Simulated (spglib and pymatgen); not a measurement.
Space group I4/mmm (No. 139); a = 4.135 Å, b = 4.135 Å, c = 10.126 Å, α = 90.00°, β = 90.00°, γ = 90.00°

| atom | site | symmetry | x | y | z |
|---|---|---|---|---|---|
| Pm | 2a | 4/mmm | 0.0000 | 0.0000 | 0.0000 |
| As | 4d | -4m2 | 0.0000 | 0.5000 | 0.2500 |
| As | 2b | 4/mmm | 0.0000 | 0.0000 | 0.5000 |

Q: Compute the powder pattern for Mo Kα radiation (λ = 0.71073 Å).

A: Simulated powder pattern, Mo Kα, λ = 0.71073 Å (kinematic, ideal powder, no thermal factors, no anomalous dispersion; the 30 strongest lines at most, above 1 %, up to 2θ = 45°):

```csv
2θ (°),d (Å),I/Imax (%),hkl
8.05,5.063,3.3,(002)
10.65,3.828,7.1,(101)
13.96,2.924,1.9,(110)
15.62,2.615,2.9,(103)
16.14,2.532,100,(112)+(004)
19.80,2.067,23,(200)
21.40,1.914,2.5,(202)+(114)
22.53,1.819,3.3,(211)+(105)
25.32,1.622,1.5,(213)
25.65,1.601,22,(204)
28.14,1.462,25,(116)+(220)
30.17,1.366,1.8,(215)+(301)
32.61,1.266,34,(312)+(224)
36.35,1.139,1.3,(321)+(217)
38.44,1.079,6.1,(208)
40.22,1.034,13,(316)+(400)
43.60,0.957,15,(332)+(404)
```

Coordinates from mp-1186535 of the Materials Project (computed, not measured). By spglib and pymatgen, symprec 0.01 Å.
